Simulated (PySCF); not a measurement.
Gas-phase reaction: 2 GaI3 + GaCl3 = 3 GaI + 3 ICl

Computed with PySCF and rigid-rotor harmonic-oscillator thermochemistry at 1 bar. † marks an energy on the PBE0/def2-TZVP geometry and frequencies; other levels use their own. MP2 freezes the core. All species are closed-shell singlets. B3LYP is the form with VWN-RPA correlation. I: scalar-relativistic def2 core potential, no spin-orbit coupling. Ga: all electrons, no relativistic terms. MP2 isn't extrapolated to the basis-set limit; its ΔH°(298 K) is 1106.8 kJ in def2-SVP and 1064.8 kJ in def2-TZVPP. The harmonic model lacks anharmonicity and excited electronic states, which grow with temperature; levels with a mode under 35 cm⁻¹ are left out. Soft modes under 120 cm⁻¹ make the harmonic entropy rough for GaI3.

```csv
level,"ΔE electronic, kJ","ΔH°(298 K), kJ","ΔS°(298 K), J/K","ΔG°(2000 K), kJ"
B3LYP/def2-TZVP†,796,786,424,-14
MP2/def2-TZVPP†,1074,1065,424,264
PBE/def2-SVP,886,877,421,82
PBE/def2-TZVP†,831,822,424,21
PBE0/def2-QZVP†,898,888,424,88
r2SCAN/def2-TZVP†,965,956,424,155
ωB97M-V/def2-TZVP†,904,894,424,94
```
ΔH° is lowest at B3LYP/def2-TZVP† and highest at MP2/def2-TZVPP†. No reference value is set beside these.
